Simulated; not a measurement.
A set of related cells and their band gap.

Cell A: a supercell of 64 sites of MgO (rock salt, Fm-3m) with one empty O site amid 6 Mg; spin state with PBE: run without spin, k-point mesh 3×3×3.
```yaml
crystal:
  lattice:
    - [8.50872, 0.00000, 0.00000]
    - [0.00000, 8.50872, 0.00000]
    - [0.00000, 0.00000, 8.50872]
  atoms:
    - { symbol: Mg, position: [0.99997, 0.00000, 0.00000] }
    - { symbol: O, position: [0.25000, 0.00000, 0.00000] }
    - { symbol: Mg, position: [0.00007, 0.25007, 0.25007] }
    - { symbol: O, position: [0.25000, 0.24938, 0.24938] }
    - { symbol: Mg, position: [0.25000, 0.00000, 0.24960] }
    - { symbol: O, position: [0.00004, 0.00000, 0.25004] }
    - { symbol: Mg, position: [0.25000, 0.24960, 0.00000] }
    - { symbol: O, position: [0.00004, 0.25004, 0.00000] }
    - { symbol: Mg, position: [0.99960, 0.00000, 0.50000] }
    - { symbol: O, position: [0.25000, 0.00000, 0.50000] }
    - { symbol: Mg, position: [0.00007, 0.25007, 0.74993] }
    - { symbol: O, position: [0.25000, 0.24938, 0.75062] }
    - { symbol: Mg, position: [0.25000, 0.00000, 0.75040] }
    - { symbol: O, position: [0.00004, 0.00000, 0.74996] }
    - { symbol: Mg, position: [0.25000, 0.24833, 0.50000] }
    - { symbol: O, position: [0.99938, 0.24938, 0.50000] }
    - { symbol: Mg, position: [0.99960, 0.50000, 0.00000] }
    - { symbol: O, position: [0.25000, 0.50000, 0.00000] }
    - { symbol: Mg, position: [0.00007, 0.74993, 0.25007] }
    - { symbol: O, position: [0.25000, 0.75062, 0.24938] }
    - { symbol: Mg, position: [0.25000, 0.50000, 0.24833] }
    - { symbol: O, position: [0.99938, 0.50000, 0.24938] }
    - { symbol: Mg, position: [0.25000, 0.75040, 0.00000] }
    - { symbol: O, position: [0.00004, 0.74996, 0.00000] }
    - { symbol: Mg, position: [0.99833, 0.50000, 0.50000] }
    - { symbol: Mg, position: [0.00007, 0.74993, 0.74993] }
    - { symbol: O, position: [0.25000, 0.75062, 0.75062] }
    - { symbol: Mg, position: [0.25000, 0.50000, 0.75167] }
    - { symbol: O, position: [0.99938, 0.50000, 0.75062] }
    - { symbol: Mg, position: [0.25000, 0.75167, 0.50000] }
    - { symbol: O, position: [0.99938, 0.75062, 0.50000] }
    - { symbol: Mg, position: [0.50003, 0.00000, 0.00000] }
    - { symbol: O, position: [0.75000, 0.00000, 0.00000] }
    - { symbol: Mg, position: [0.49993, 0.25007, 0.25007] }
    - { symbol: O, position: [0.75000, 0.25004, 0.25004] }
    - { symbol: Mg, position: [0.75000, 0.00000, 0.24997] }
    - { symbol: O, position: [0.49996, 0.00000, 0.25004] }
    - { symbol: Mg, position: [0.75000, 0.24997, 0.00000] }
    - { symbol: O, position: [0.49996, 0.25004, 0.00000] }
    - { symbol: Mg, position: [0.50040, 0.00000, 0.50000] }
    - { symbol: O, position: [0.75000, 0.00000, 0.50000] }
    - { symbol: Mg, position: [0.49993, 0.25007, 0.74993] }
    - { symbol: O, position: [0.75000, 0.25004, 0.74996] }
    - { symbol: Mg, position: [0.75000, 0.00000, 0.75003] }
    - { symbol: O, position: [0.49996, 0.00000, 0.74996] }
    - { symbol: Mg, position: [0.75000, 0.24960, 0.50000] }
    - { symbol: O, position: [0.50062, 0.24938, 0.50000] }
    - { symbol: Mg, position: [0.50040, 0.50000, 0.00000] }
    - { symbol: O, position: [0.75000, 0.50000, 0.00000] }
    - { symbol: Mg, position: [0.49993, 0.74993, 0.25007] }
    - { symbol: O, position: [0.75000, 0.74996, 0.25004] }
    - { symbol: Mg, position: [0.75000, 0.50000, 0.24960] }
    - { symbol: O, position: [0.50062, 0.50000, 0.24938] }
    - { symbol: Mg, position: [0.75000, 0.75003, 0.00000] }
    - { symbol: O, position: [0.49996, 0.74996, 0.00000] }
    - { symbol: Mg, position: [0.50167, 0.50000, 0.50000] }
    - { symbol: O, position: [0.75000, 0.50000, 0.50000] }
    - { symbol: Mg, position: [0.49993, 0.74993, 0.74993] }
    - { symbol: O, position: [0.75000, 0.74996, 0.74996] }
    - { symbol: Mg, position: [0.75000, 0.50000, 0.75040] }
    - { symbol: O, position: [0.50062, 0.50000, 0.75062] }
    - { symbol: Mg, position: [0.75000, 0.75040, 0.50000] }
    - { symbol: O, position: [0.50062, 0.75062, 0.50000] }
```

Cell B: a supercell of 64 sites of CaO (rock salt, Fm-3m) with one empty O site amid 6 Ca; spin state with PBE: run without spin, k-point mesh 3×3×3.
```
CELL_PARAMETERS angstrom
      9.66142     0.00000     0.00000
      0.00000     9.66142     0.00000
      0.00000     0.00000     9.66142
ATOMIC_POSITIONS crystal
  Ca 0.99965 0.00000 0.00000
  O  0.25000 0.00000 0.00000
  Ca 0.00046 0.25046 0.25046
  O  0.25000 0.24914 0.24914
  Ca 0.25000 0.00000 0.24877
  O  0.00001 0.00000 0.25001
  Ca 0.25000 0.24877 0.00000
  O  0.00001 0.25001 0.00000
  Ca 0.99877 0.00000 0.50000
  O  0.25000 0.00000 0.50000
  Ca 0.00046 0.25046 0.74954
  O  0.25000 0.24914 0.75086
  Ca 0.25000 0.00000 0.75123
  O  0.00001 0.00000 0.74999
  Ca 0.25000 0.24454 0.50000
  O  0.99914 0.24914 0.50000
  Ca 0.99877 0.50000 0.00000
  O  0.25000 0.50000 0.00000
  Ca 0.00046 0.74954 0.25046
  O  0.25000 0.75086 0.24914
  Ca 0.25000 0.50000 0.24454
  O  0.99914 0.50000 0.24914
  Ca 0.25000 0.75123 0.00000
  O  0.00001 0.74999 0.00000
  Ca 0.99454 0.50000 0.50000
  Ca 0.00046 0.74954 0.74954
  O  0.25000 0.75086 0.75086
  Ca 0.25000 0.50000 0.75546
  O  0.99914 0.50000 0.75086
  Ca 0.25000 0.75546 0.50000
  O  0.99914 0.75086 0.50000
  Ca 0.50035 0.00000 0.00000
  O  0.75000 0.00000 0.00000
  Ca 0.49954 0.25046 0.25046
  O  0.75000 0.25001 0.25001
  Ca 0.75000 0.00000 0.24965
  O  0.49999 0.00000 0.25001
  Ca 0.75000 0.24965 0.00000
  O  0.49999 0.25001 0.00000
  Ca 0.50123 0.00000 0.50000
  O  0.75000 0.00000 0.50000
  Ca 0.49954 0.25046 0.74954
  O  0.75000 0.25001 0.74999
  Ca 0.75000 0.00000 0.75035
  O  0.49999 0.00000 0.74999
  Ca 0.75000 0.24877 0.50000
  O  0.50086 0.24914 0.50000
  Ca 0.50123 0.50000 0.00000
  O  0.75000 0.50000 0.00000
  Ca 0.49954 0.74954 0.25046
  O  0.75000 0.74999 0.25001
  Ca 0.75000 0.50000 0.24877
  O  0.50086 0.50000 0.24914
  Ca 0.75000 0.75035 0.00000
  O  0.49999 0.74999 0.00000
  Ca 0.50546 0.50000 0.50000
  O  0.75000 0.50000 0.50000
  Ca 0.49954 0.74954 0.74954
  O  0.75000 0.74999 0.74999
  Ca 0.75000 0.50000 0.75123
  O  0.50086 0.50000 0.75086
  Ca 0.75000 0.75123 0.50000
  O  0.50086 0.75086 0.50000
```

All numbers come from an electronic-structure code, plane waves with PAW, its PAW set soft_1, cutoff 420 eV, 500 eV for r2SCAN. The structures are at rest with PBE, within the held lattices; other levels are single points on them. Neutral cells; Fermi-Dirac smearing of at most 0.05 eV in the solids, energies taken to zero width. The lattices are those relaxed with PBE, so at other levels the solids can be strained, which adds to the spread. Larger cells are relaxed from a start prepared with the learned potential CHGNet, on a coarser mesh till forces fall under 0.03 eV/Å, which some starts already meet. No structure search was made; lower ones may exist. No correction for cell size. A dispersion term ran beside these levels; it doesn't touch the electrons. Gaps are highest filled to lowest empty Kohn-Sham level on the run's k-point mesh, states of defects and surfaces included; edges off the mesh make the true gap smaller, and under 0.08 eV counts as none.

**Question.** Give the band gap (eV) at the level r2SCAN, cell by cell.

**Answer.** 
```csv
cell,r2SCAN
A,3.05
B,0.95
```

With r2SCAN the value of A exceeds that of B by 2.1 eV.

**Question.** Does the picture change with the functional?

**Answer.** 
```csv
cell,PBE
A,2.50
B,0.69
```

With PBE the value of A exceeds that of B by 1.81 eV.
